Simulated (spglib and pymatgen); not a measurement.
Consider the following.

```yaml
crystal:
  lattice:
    - [7.63813, 0.00000, 0.00000]
    - [0.00000, 5.79055, 0.00000]
    - [0.00000, 0.00000, 10.24410]
  atoms:
    - { symbol: K, position: [0.51428, 0.25000, 0.80404] }
    - { symbol: K, position: [0.48572, 0.75000, 0.19596] }
    - { symbol: K, position: [0.98572, 0.75000, 0.30404] }
    - { symbol: K, position: [0.01428, 0.25000, 0.69596] }
    - { symbol: K, position: [0.83983, 0.25000, 0.08787] }
    - { symbol: K, position: [0.16017, 0.75000, 0.91213] }
    - { symbol: K, position: [0.66017, 0.75000, 0.58787] }
    - { symbol: K, position: [0.33983, 0.25000, 0.41213] }
    - { symbol: Fe, position: [0.26976, 0.25000, 0.07813] }
    - { symbol: Fe, position: [0.73024, 0.75000, 0.92187] }
    - { symbol: Fe, position: [0.23024, 0.75000, 0.57813] }
    - { symbol: Fe, position: [0.76976, 0.25000, 0.42187] }
    - { symbol: O, position: [0.80817, 0.51857, 0.84929] }
    - { symbol: O, position: [0.19183, 0.48143, 0.15071] }
    - { symbol: O, position: [0.69183, 0.48143, 0.34929] }
    - { symbol: O, position: [0.30817, 0.51857, 0.65071] }
    - { symbol: O, position: [0.30817, 0.98143, 0.65071] }
    - { symbol: O, position: [0.69183, 0.01857, 0.34929] }
    - { symbol: O, position: [0.19183, 0.01857, 0.15071] }
    - { symbol: O, position: [0.80817, 0.98143, 0.84929] }
    - { symbol: O, position: [0.19939, 0.25000, 0.92590] }
    - { symbol: O, position: [0.80061, 0.75000, 0.07410] }
    - { symbol: O, position: [0.30061, 0.75000, 0.42590] }
    - { symbol: O, position: [0.69939, 0.25000, 0.57410] }
    - { symbol: O, position: [0.01601, 0.75000, 0.58428] }
    - { symbol: O, position: [0.98399, 0.25000, 0.41572] }
    - { symbol: O, position: [0.48399, 0.25000, 0.08428] }
    - { symbol: O, position: [0.51601, 0.75000, 0.91572] }
```

Q: What is the symmetry of this crystal? Give space group, standard cell and sites.

A: Orthorhombic, point group mmm, Pearson symbol oP28; the primitive cell holds 28 atoms. Sites, in one of the equivalent choices of origin:

Space group Pnma (No. 62); a = 7.638 Å, b = 5.791 Å, c = 10.244 Å, α = 90.00°, β = 90.00°, γ = 90.00°

```json
[
 {"atom": "K", "site": "4c", "symmetry": ".m.", "x": "0.0143", "y": "0.2500", "z": "0.6960"},
 {"atom": "K", "site": "4c", "symmetry": ".m.", "x": "0.3398", "y": "0.2500", "z": "0.4121"},
 {"atom": "Fe", "site": "4c", "symmetry": ".m.", "x": "0.2698", "y": "0.2500", "z": "0.0781"},
 {"atom": "O", "site": "8d", "symmetry": "1", "x": "0.1918", "y": "0.0186", "z": "0.1507"},
 {"atom": "O", "site": "4c", "symmetry": ".m.", "x": "0.1994", "y": "0.2500", "z": "0.9259"},
 {"atom": "O", "site": "4c", "symmetry": ".m.", "x": "0.4840", "y": "0.2500", "z": "0.0843"}
]
```

Coordinates from mp-19320 of the Materials Project (computed, not measured). (spglib and pymatgen; tolerance 0.01 Å.)
